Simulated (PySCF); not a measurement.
Gas-phase reaction: CHF2 + 2 CH2F2 → 3 F2 + C3H5 (allyl)

Computed with PySCF and rigid-rotor harmonic-oscillator thermochemistry at 1 bar. † marks an energy on the PBE0/def2-TZVP geometry and frequencies; other levels use their own. CCSD(T) freezes the core. 6-31G* has spherical d functions here. Open shells (unrestricted): CHF2 (multiplicity 2), C3H5 (allyl) (multiplicity 2); the rest are closed-shell singlets. B3LYP is the form with VWN-RPA correlation. CHF2: computed as isolated molecules; such fragments, hydroxides, amides, oligomers or adducts are transient or little studied in the gas. CCSD(T) isn't extrapolated to the basis-set limit. Warning, spin contamination: C3H5 (allyl) (CCSD(T)/def2-TZVPP†, HF/6-31G*, HF/def2-TZVP†).

```csv
level,"ΔH°(298 K), kJ"
B3LYP/6-31G*,?
B3LYP/def2-TZVP†,1311
CCSD(T)/def2-TZVPP†,?
HF/6-31G*,?
HF/def2-TZVP†,1479
PBE0/def2-QZVP†,1348
r2SCAN/def2-TZVP†,1319
LDA/def2-TZVP†,?
ωB97M-V/def2-TZVP†,1334
ωB97X-V/def2-TZVP†,1343
```

Problem. Fill in the missing entries.

Solution. 
- B3LYP/6-31G*, ΔH°(298 K), kJ: 1286
- CCSD(T)/def2-TZVPP†, ΔH°(298 K), kJ: 1319
- HF/6-31G*, ΔH°(298 K), kJ: 1438
- LDA/def2-TZVP†, ΔH°(298 K), kJ: 1373
